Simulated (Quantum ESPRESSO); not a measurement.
```
BaMg2P2
1.0
    4.37428     0.00000     0.00000
   -2.18714     3.78824     0.00000
    0.00000     0.00000     7.62669
Ba Mg P
1 2 2
Direct
  0.00000   0.00000   0.00000
  0.66667   0.33333   0.37814
  0.33333   0.66667   0.62186
  0.66667   0.33333   0.72125
  0.33333   0.66667   0.27875
```
The cell comes from the Materials Project (a computed structure). It is Ba(MgP)2 in P-3m1; whether this form has been observed was not checked. Stability against distortions was not tested. Forces on the atoms reach 0.17 eV/Å at this level.

A lattice sum over point charges, one formal value an element (Ba +2, Mg +2, P -3), with no Sternheimer factor, costs far less than a self-consistent run. Taken along the main axis of each site's self-consistent tensor, it gives:

```json
[
 {"site": "Ba (atom 1)", "V along that axis, point charges (a.u.)": "-0.008"},
 {"site": "P (atoms 4, 5)", "V along that axis, point charges (a.u.)": "0.003"}
]
```

Question: How do the values of PBE PAW (JTH datasets; density from pw.x of a modified build of Quantum ESPRESSO, gradients reconstructed from it by a script) compare?

Answer: 
```json
[
 {"site": "Ba", "Vzz, PAW (a.u.)": "-0.570", "PAW over point charges": "71"},
 {"site": "P", "Vzz, PAW (a.u.)": "-0.027", "PAW over point charges": "-8.6"}
]
```
Along that axis the sign differs on P.  Cores are frozen. Ba, P had no test against all-electron runs. Spin–orbit coupling is left out, a limit on Ba.
